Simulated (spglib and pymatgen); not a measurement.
Space group Pnma (No. 62); a = 10.461 Å, b = 3.795 Å, c = 10.383 Å, α = 90.00°, β = 90.00°, γ = 90.00°

| atom | site | symmetry | x | y | z |
|---|---|---|---|---|---|
| Tm | 4c | .m. | 0.1917 | 0.7500 | 0.0041 |
| Tm | 4c | .m. | 0.4896 | 0.2500 | 0.1870 |
| S | 4c | .m. | 0.1184 | 0.7500 | 0.4443 |
| S | 4c | .m. | 0.2266 | 0.2500 | 0.1935 |
| S | 4c | .m. | 0.0462 | 0.2500 | 0.8730 |

Question: Describe the stacking of atomic layers parallel to (011) and the surface mesh of an ideal cut.

Answer: Surface mesh 10.461 Å × 11.055 Å, angle 90.0°, area 115.65 Å². The stacking repeats (up to a lateral shift) every 3.565 Å. Layers (atoms within 0.1 Å grouped), per mesh:

```csv
layer,height (Å),atoms,formal charge,gap to next (Å)
1,0.00,S2,-4,0.25
2,0.25,S2,-4,0.18
3,0.44,Tm2,+6,0.69
4,1.13,Tm2 S2,+2,0.43
5,1.56,S2 Tm2,+2,0.69
6,2.25,Tm2,+6,0.18
7,2.43,S2,-4,0.25
8,2.69,S2,-4,0.88
```

With formal charges Tm +3, S -2: the layers are charged, but a repeat unit that starts at layer 1 has no dipole, Tasker type II (non-polar for that cut).

Structure: Materials Project mp-974, relaxed with DFT. Analysis: spglib and pymatgen, 0.01 Å.
